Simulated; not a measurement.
# How far to go with the plane-wave cutoff: BaF2 (I4mm, 3 atoms in the cell)

```xyz
3
Lattice="0.0000 3.0907 3.0907 3.0907 0.0000 3.0907 3.0907 3.0907 0.0000" Properties=species:S:1:pos:R:3 pbc="T T T"
Ba     0.0000     0.0000     0.0500
F      1.5454     1.5454     1.5454
F      4.6361     4.6361     4.6361
```

Method: PBE, PAW files (plane waves).

Base settings: basis.ecutwfc = 420 eV; kpoints.mp_grid.grid = 7 7 7; hamiltonian.xc = pbe; hamiltonian.pseudopotentials = {kind: paw} (the program's default PAW files); scf.occupations.method = fermi_dirac; scf.occupations.width = 0.01 eV.

The second cell is the first with its lattice scaled by 0.98.

The mesh stays at the base's, so the ladder's end is converged at best in this setting alone.

The first pressure column holds the program's estimate of the finite-basis (Pulay) stress, which hides part of the cutoff error; the other is without it.

Only quantities that move along the ladder and can be compared are tabulated.

The count of work is k-points × plane waves × bands × iterations; it is no time. 

The starting cell has typed, rounded lattice constants, without a prior relaxation at this level. Its lattice was rescaled by up to half a per cent. One atom was moved a little off its site on purpose.

| basis.ecutwfc | free energy less the last step's (meV/atom) | energy of the compressed cell less the first (meV/atom) | pressure (GPa) | pressure without the Pulay estimate (GPa) | largest difference of a force vector from the last step's (eV/Å) | count of work / last |
|---|---|---|---|---|---|---|
| 145 eV | 22176.55 | 59.94 | 0.93 | -418.76 | 0.401 | 0.078 |
| 170 eV | 11932.95 | 62.19 | -4.76 | -280.47 | 0.144 | 0.092 |
| 190 eV | 7199.67 | -27.68 | -6.10 | -194.94 | 0.037 | 0.090 |
| 210 eV | 4306.71 | -31.21 | -2.60 | -131.77 | 0.207 | 0.11 |
| 230 eV | 2505.28 | 23.54 | 1.11 | -85.79 | 0.152 | 0.12 |
| 250 eV | 1419.32 | 17.04 | 2.48 | -54.02 | 0.021 | 0.12 |
| 295 eV | 344.23 | 36.33 | 2.32 | -16.09 | 0.021 | 0.15 |
| 335 eV | 85.45 | 27.05 | 1.80 | -3.89 | 0.017 | 0.20 |
| 380 eV | 15.19 | 27.91 | 1.81 | 0.58 | 0.001 | 0.23 |
| 420 eV | 3.44 | 28.43 | 1.87 | 1.63 | 0.000 | 0.27 |
| 460 eV | 1.63 | 28.49 | 1.88 | 1.85 | 0.000 | 0.32 |
| 505 eV | 1.35 | 28.46 | 1.88 | 1.86 | 0.000 | 0.34 |
| 565 eV | 0.92 | 28.45 | 1.88 | 1.86 | 0.000 | 0.42 |
| 630 eV | 0.67 | 28.42 | 1.88 | 1.87 | 0.000 | 0.49 |
| 735 eV | 0.55 | 28.40 | 1.87 | 1.86 | 0.000 | 0.63 |
| 840 eV | 0.25 | 28.39 | 1.87 | 1.86 | 0.000 | 0.77 |
| 1010 eV | 0.00 | 28.39 | 1.87 | 1.87 | 0.000 | 1.0 |

Coarsest basis.ecutwfc that holds the forces within 0.005 eV/Å of the last step, with all finer ones: 380 eV, at 0.23 of the last step's count of work; the step before is off by 0.017 eV/Å.

Coarsest basis.ecutwfc that holds the free energy within 5 meV/atom of the last step, with all finer ones: 420 eV, at 0.27 of the last step's count of work; the step before is off by 15 meV/atom.

Coarsest basis.ecutwfc that holds the pressure within 0.1 GPa of the last step, with all finer ones: 335 eV, at 0.20 of the last step's count of work; the step before is off by 0.45 GPa.

The energy difference between the two cells stays within 1 meV/atom of the last step's from 380 eV on, the total only from 565 eV on: much of the error is common to both cells and cancels.

At the lowest cutoff the pressure without the Pulay estimate lies 421 GPa under the last step's, the usual sign of Pulay stress in an incomplete plane-wave basis.

Keys are those of the program.
